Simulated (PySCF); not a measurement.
Gas-phase reaction: C2H4 + CHF2 ⇌ C2H3 (vinyl) + CH2F2

Energies from PySCF (xtb for GFN2), thermal terms from the rigid-rotor harmonic-oscillator model, ideal gas at 1 bar. † marks an energy on the PBE0/def2-TZVP geometry and frequencies; other levels use their own. 6-31G* has spherical d functions here. Open shells (unrestricted): CHF2 (multiplicity 2), C2H3 (vinyl) (multiplicity 2); the rest are closed-shell singlets. GFN2 has no spin-polarisation term. B3LYP is the form with VWN-RPA correlation. CHF2: computed as isolated molecules; such fragments, hydroxides, amides, oligomers or adducts are transient or little studied in the gas. The harmonic model lacks anharmonicity and excited electronic states, which grow with temperature; levels with a mode under 35 cm⁻¹ are left out.

```json
[
 {"level": "B3LYP/6-31G*", "ΔE electronic, kJ": "49", "ΔH°(298 K), kJ": "47", "ΔS°(298 K), J/K": "5", "ΔG°(600 K), kJ": "44"},
 {"level": "B3LYP/def2-TZVP†", "ΔE electronic, kJ": "43", "ΔH°(298 K), kJ": "41", "ΔS°(298 K), J/K": "5", "ΔG°(600 K), kJ": "38"},
 {"level": "GFN2-xTB", "ΔE electronic, kJ": "37", "ΔH°(298 K), kJ": "32", "ΔS°(298 K), J/K": "5", "ΔG°(600 K), kJ": "29"},
 {"level": "M06-2X/def2-TZVP†", "ΔE electronic, kJ": "39", "ΔH°(298 K), kJ": "37", "ΔS°(298 K), J/K": "5", "ΔG°(600 K), kJ": "34"},
 {"level": "PBE/def2-SVP", "ΔE electronic, kJ": "52", "ΔH°(298 K), kJ": "50", "ΔS°(298 K), J/K": "5", "ΔG°(600 K), kJ": "46"},
 {"level": "PBE/def2-TZVP†", "ΔE electronic, kJ": "46", "ΔH°(298 K), kJ": "44", "ΔS°(298 K), J/K": "5", "ΔG°(600 K), kJ": "41"},
 {"level": "PBE0/def2-QZVP†", "ΔE electronic, kJ": "44", "ΔH°(298 K), kJ": "42", "ΔS°(298 K), J/K": "5", "ΔG°(600 K), kJ": "38"},
 {"level": "PBE0/def2-TZVP", "ΔE electronic, kJ": "44", "ΔH°(298 K), kJ": "42", "ΔS°(298 K), J/K": "5", "ΔG°(600 K), kJ": "39"},
 {"level": "r2SCAN/def2-TZVP†", "ΔE electronic, kJ": "42", "ΔH°(298 K), kJ": "40", "ΔS°(298 K), J/K": "5", "ΔG°(600 K), kJ": "36"},
 {"level": "LDA/def2-TZVP†", "ΔE electronic, kJ": "50", "ΔH°(298 K), kJ": "48", "ΔS°(298 K), J/K": "5", "ΔG°(600 K), kJ": "45"},
 {"level": "ωB97X-V/def2-TZVP†", "ΔE electronic, kJ": "45", "ΔH°(298 K), kJ": "43", "ΔS°(298 K), J/K": "5", "ΔG°(600 K), kJ": "39"}
]
```
ΔH° is lowest at GFN2-xTB and highest at PBE/def2-SVP. No reference value is set beside these.
